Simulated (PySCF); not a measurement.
Gas-phase reaction: 2 InCH₃ + C₃H₄ (allene) → 2 InH + C₅H₈ (cyclic)

Energies from PySCF, thermal terms from the rigid-rotor harmonic-oscillator model, ideal gas at 1 bar. † marks an energy on the PBE0/def2-TZVP geometry and frequencies; other levels use their own. MP2 and CCSD(T) freeze the core. All species are closed-shell singlets. B3LYP is the form with VWN-RPA correlation. In: scalar-relativistic def2 core potential, no spin-orbit coupling. InCH₃, InH: computed as isolated molecules; such fragments, hydroxides, amides, oligomers or adducts are transient or little studied in the gas. MP2 isn't extrapolated to the basis-set limit; its ΔH°(298 K) is -100.8 kJ in def2-SVP and -60.4 kJ in def2-TZVPP. CCSD(T) isn't extrapolated to the basis-set limit. The harmonic model lacks anharmonicity and excited electronic states, which grow with temperature; levels with a mode under 35 cm⁻¹ are left out.

```tsv
level	ΔE electronic, kJ	ΔH°(298 K), kJ	ΔS°(298 K), J/K	ΔG°(1400 K), kJ
B3LYP/def2-TZVP†	-40	-40	-56	47
CCSD(T)/def2-SVP†	-99	-99	-56	-12
HF/def2-TZVP†	-78	-78	-56	9
M06-2X/def2-TZVP†	-51	-50	-56	36
MP2/def2-SVP†	-101	-101	-56	-14
MP2/def2-TZVPP†	-61	-60	-56	26
PBE/def2-SVP	-83	-83	-58	6
PBE0/def2-SVP†	-103	-102	-56	-16
r2SCAN/def2-TZVP†	-53	-53	-56	34
ωB97M-V/def2-TZVP†	-69	-69	-56	18
ωB97X-V/def2-TZVP†	-83	-82	-56	4
```
ΔH° is lowest at PBE0/def2-SVP† and highest at B3LYP/def2-TZVP†. No reference value is set beside these.
